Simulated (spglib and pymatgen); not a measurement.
Li2MgGeO4 in Pmn2₁

Space group Pmn2₁ (No. 31); a = 6.2858 Å, b = 5.4652 Å, c = 4.9791 Å, α = 90.00°, β = 90.00°, γ = 90.00°

```tsv
atom	site	symmetry	x	y	z
Li	4b	1	0.2491	0.1675	0.0006
Mg	2a	m..	0.0000	0.3338	0.5001
Ge	2a	m..	0.0000	0.6753	0.0068
O	2a	m..	0.0000	0.3671	0.8955
O	4b	1	0.2683	0.1750	0.3937
O	2a	m..	0.0000	0.6706	0.3614
```

Question: Do the factor-group analysis of the Γ-point phonons.

Answer: Point group mm2, 16 atoms in the primitive cell, 48 modes. Γ = 14A1 + 10A2 + 10B1 + 14B2. Acoustic: A1 + B1 + B2. IR active: 13A1 + 9B1 + 13B2. Raman active: 13A1 + 10A2 + 9B1 + 13B2. Silent: none. (Labels as in phonopy's character tables, standard setting.)

The structure is the DFT-relaxed one (GGA, GGA+U or r2SCAN) of Materials Project entry mp-1210797. (spglib and pymatgen; tolerance 0.01 Å.)
